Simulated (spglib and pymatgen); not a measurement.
## Dy(SiAg)2 structure problem

This cell was written in a non-standard basis with a shifted origin.

```
CELL_PARAMETERS angstrom
      0.74861    -3.16018     4.85368
     -4.88329     3.63776    -0.39166
    -10.92448     3.51093     0.45752
ATOMIC_POSITIONS crystal
  Ag 0.06626 0.14887 0.29608
  Ag 0.56626 0.14887 0.29608
  Dy 0.81626 0.64887 0.79608
  Si 0.42251 0.86137 0.79608
  Si 0.21001 0.43637 0.79608
```

Question: What is the symmetry of this crystal? Give space group, standard cell and sites.

Answer: Tetragonal, point group 4/mmm, Pearson symbol tI10; the primitive cell holds 5 atoms. Sites, in one of the equivalent choices of origin:

Space group I4/mmm (No. 139); a = b = 4.129 Å, c = 10.716 Å, α = β = γ = 90.00°

| atom | site | symmetry | x | y | z |
|---|---|---|---|---|---|
| Dy | 2a | 4/mmm | 0.0000 | 0.0000 | 0.0000 |
| Si | 4e | 4mm | 0.0000 | 0.0000 | 0.3938 |
| Ag | 4d | -4m2 | 0.0000 | 0.5000 | 0.2500 |

The structure is the DFT-relaxed one (GGA, GGA+U or r2SCAN) of Materials Project entry mp-1206850. (spglib and pymatgen; tolerance 0.01 Å.)
